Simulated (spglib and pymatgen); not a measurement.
```
Ho6Ni2Sn
1.0
   -4.66448     4.79357     5.01819
    4.66448    -4.79357     5.01819
    4.66448     4.79357    -5.01819
Ho Ni Sn
12 4 2
Direct
  0.44028   0.23422   0.20606
  0.55972   0.76578   0.79394
  0.02816   0.23422   0.79394
  0.97184   0.76578   0.20606
  0.18393   0.28801   0.47194
  0.81607   0.71199   0.52806
  0.81607   0.28801   0.10408
  0.18393   0.71199   0.89592
  0.32184   0.62957   0.30773
  0.67816   0.37043   0.69227
  0.32184   0.01411   0.69227
  0.67816   0.98589   0.30773
  0.35756   0.00000   0.35756
  0.64244   0.00000   0.64244
  0.12036   0.62036   0.50000
  0.87964   0.37964   0.50000
  0.50000   0.50000   0.00000
  0.00000   0.00000   0.00000
```

**Question.** Give the reciprocal lattice vectors (with 2π) and the volume of the Brillouin zone.

**Answer.** rows in 1/Å:
```
0.0000  0.6554  0.6260
0.6735  0.0000  0.6260
0.6735  0.6554  0.0000
```

Zone volume 0.5527 Å⁻³.

**Question.** How many irreducible k-points remain of a Γ-centred 4×4×4 mesh, with time reversal?

**Answer.** 18 of 64.

The structure is the DFT-relaxed one (GGA, GGA+U or r2SCAN) of Materials Project entry mp-1189081. By spglib and pymatgen, symprec 0.01 Å.
